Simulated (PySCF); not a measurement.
Gas-phase reaction: 5 C2H2 (acetylene) + C2H6 → 4 C3H4 (propyne)

Computed with PySCF and rigid-rotor harmonic-oscillator thermochemistry at 1 bar. The comparison is the NASA 1993 polynomial table, which mixes measured and estimated data. † marks an energy on the PBE0/def2-TZVP geometry and frequencies; other levels use their own. 6-31G* has spherical d functions here. All species are closed-shell singlets. B3LYP is the form with VWN-RPA correlation. The harmonic model lacks anharmonicity and excited electronic states, which grow with temperature; levels with a mode under 35 cm⁻¹ are left out. Internal rotation in C2H6 is treated as a harmonic vibration of one conformer, which makes the entropy rough.

```tsv
level	ΔH°(298 K), kJ	minus table	ΔG°(1400 K), kJ
table	-319.1	-	36.1
B3LYP/6-31G*	-379.1	-60.0	-15.4
B3LYP/def2-TZVP†	-326.9	-7.8	29.5
HF/def2-TZVP†	-302.2	16.9	54.2
M06-2X/def2-TZVP†	-343.9	-24.8	12.5
PBE/def2-SVP	-408.6	-89.5	-58.1
r2SCAN/def2-TZVP†	-369.4	-50.3	-13.0
```
